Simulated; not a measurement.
Related cells compared by their volume per atom.

Cell A: Yb (hcp, P6₃/mmc), 2 atoms in the cell; this is a cell whose start was taken from, or built on, an entry of a structure database, and that this text hasn't matched to a measured one; spin state with PBE: no moments, k-point mesh 18×18×10 on the run's own vectors.
```xyz
2
Lattice="3.6835 0.0000 0.0000 -1.8417 3.1900 0.0000 0.0000 0.0000 6.0467" Properties=species:S:1:pos:R:3 pbc="T T T"
Yb     1.8417     1.0633     4.5350
Yb     0.0000     2.1267     1.5117
```

Cell B: Yb (fcc, Fm-3m), 1 atom in the cell; spin state with PBE: no moments, k-point mesh 20×20×20 on the run's own vectors.
```
Yb
1.0
    0.00000     2.61570     2.61570
    2.61570     0.00000     2.61570
    2.61570     2.61570     0.00000
Yb
1
Cartesian
  0.00000   0.00000   0.00000
```

Computed with an electronic-structure code (plane waves, PAW), the program's default PAW set. Each column's cells are at rest at that level. The structures are the rest points that the relaxations reached, not proven lowest. The meshes named are those of the closing points.

Values (Å³):

```
cell    PBE
----  -----
A     35.53
B     35.79
```

With PBE the value of B exceeds that of A by 0.26 Å³.

The program is a code for electronic structure.
